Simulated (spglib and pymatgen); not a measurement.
```cif
data_Cl4I4Pb4
_chemical_formula_sum 'Pb4 I4 Cl4'
_space_group_name_H-M_alt 'Pnma'
_space_group_IT_number 62
_space_group_name_Hall '-P 2ac 2n'
_cell_length_a 8.33019
_cell_length_b 4.63238
_cell_length_c 9.87218
_cell_angle_alpha 90.000
_cell_angle_beta 90.000
_cell_angle_gamma 90.000
loop_
_space_group_symop_operation_xyz
  'x, y, z'
  '-x, -y, -z'
  '-x+1/2, -y, z+1/2'
  'x+1/2, y, -z+1/2'
  'x+1/2, -y+1/2, -z+1/2'
  '-x+1/2, y+1/2, z+1/2'
  '-x, y+1/2, -z'
  'x, -y+1/2, z'
loop_
_atom_site_label
_atom_site_type_symbol
_atom_site_symmetry_multiplicity
_atom_site_Wyckoff_symbol
_atom_site_fract_x
_atom_site_fract_y
_atom_site_fract_z
_atom_site_occupancy
Pb1 Pb 4 c 0.20364 0.25000 0.12261 1
I1 I 4 c 0.03209 0.75000 0.33030 1
Cl1 Cl 4 c 0.36037 0.25000 0.44182 1
```

**Question.** Which lines does a powder of this crystal give with Cu Kα radiation (λ = 1.54184 Å)?

**Answer.** Simulated powder pattern, Cu Kα, λ = 1.54184 Å (kinematic, ideal powder, no thermal factors, no anomalous dispersion; the 30 strongest lines at most, above 1 %, up to 2θ = 90°):

```tsv
2θ (°)	I/Imax (%)	hkl
20.92	58	(102)
23.18	23	(201)
23.75	57	(111)
28.51	75	(112)
29.18	9.9	(103)
30.24	100	(211)
33.40	28	(013)
33.53	28	(301)
35.14	39	(113)
36.40	20	(004)
37.15	24	(302)
38.88	34	(020)
39.97	15	(213)
42.60	15	(303)
44.56	18	(122)
45.76	7.9	(221)
47.89	20	(410)
51.50	7.8	(115)
52.26	16	(321)
54.32	13	(024)
54.87	16	(322)
55.17	15	(215)
57.06	8.3	(106)
59.04	12	(323)
61.61	14	(414)
62.12	17	(512)
64.18	7.4	(132)
65.12	11	(231)
71.20	8.7	(126)
81.40	8.1	(621)
```

The structure is the DFT-relaxed one (GGA, GGA+U or r2SCAN) of Materials Project entry mp-23053. Worked out with spglib and pymatgen to 0.01 Å.
